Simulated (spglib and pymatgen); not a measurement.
Simulated powder pattern, Cu Kα1, λ = 1.54056 Å (kinematic, ideal powder, no thermal factors, no anomalous dispersion; the 14 strongest lines at most, above 1 %, up to 2θ = 90°):

| 2θ (°) | I/Imax (%) |
|---|---|
| 18.39 | 22 |
| 24.59 | 56 |
| 32.06 | 25 |
| 32.76 | 22 |
| 36.18 | 100 |
| 37.21 | 56 |
| 37.82 | 52 |
| 46.49 | 53 |
| 52.92 | 31 |
| 59.86 | 23 |
| 60.71 | 21 |
| 61.04 | 11 |
| 72.67 | 12 |
| 79.64 | 12 |

### Question
To which candidate does the pattern belong?
(A) Lu5Si3C, P6₃/mcm (No. 193), a = b = 8.2400 Å, c = 6.2361 Å, α = β = 90.00°, γ = 120.00°
(B) Lu4Ga12Ni, Im-3m (No. 229), a = b = c = 8.3931 Å, α = β = γ = 90.00°
(C) Lu2Co3Si5, Ibam (No. 72), a = 9.5293 Å, b = 11.0920 Å, c = 5.4809 Å, α = β = γ = 90.00°
(D) Lu2Si5Ni3, Ibam (No. 72), a = 9.6404 Å, b = 10.9272 Å, c = 5.5784 Å, α = β = γ = 90.00°

### Answer
D, Lu2Si5Ni3, Ibam (No. 72), a = 9.6404 Å, b = 10.9272 Å, c = 5.5784 Å, α = β = γ = 90.00°

Other candidates: Lu5Si3C, DFT-relaxed, Materials Project mp-1106069; Lu4Ga12Ni, DFT-relaxed, Materials Project mp-1106196; Lu2Co3Si5, DFT-relaxed, Materials Project mp-1106010.

Coordinates from mp-1105977 of the Materials Project (computed, not measured). (spglib and pymatgen; tolerance 0.01 Å.)
